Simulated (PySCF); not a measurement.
Gas-phase reaction: 3 CH3CHO (ethanal) = 3 HCHO (formaldehyde) + C3H6 (cyclic)

Energies from PySCF (xtb for GFN2), thermal terms from the rigid-rotor harmonic-oscillator model, ideal gas at 1 bar. The comparison is the NASA 1993 polynomial table, which mixes measured and estimated data. † marks an energy on the PBE0/def2-TZVP geometry and frequencies; other levels use their own. CCSD(T) freezes the core. All species are closed-shell singlets. CCSD(T) isn't extrapolated to the basis-set limit; its ΔH°(298 K) is 213.7 kJ in def2-SVP and 217.7 kJ in def2-TZVPP. The harmonic model lacks anharmonicity and excited electronic states, which grow with temperature; levels with a mode under 35 cm⁻¹ are left out. Internal rotation in CH3CHO (ethanal) is treated as a harmonic vibration of one conformer, which makes the entropy rough.

```tsv
level	ΔH°(298 K), kJ	minus table	ΔG°(600 K), kJ
table	226.1	-	165.6
CCSD(T)/def2-SVP†	213.7	-12.4	150.9
CCSD(T)/def2-TZVPP†	217.7	-8.4	154.9
GFN2-xTB	237.4	11.3	176.5
M06-2X/def2-TZVP†	215.2	-10.9	152.4
PBE/def2-SVP	236.7	10.6	174.6
PBE0/def2-SVP†	238.5	12.4	175.8
```
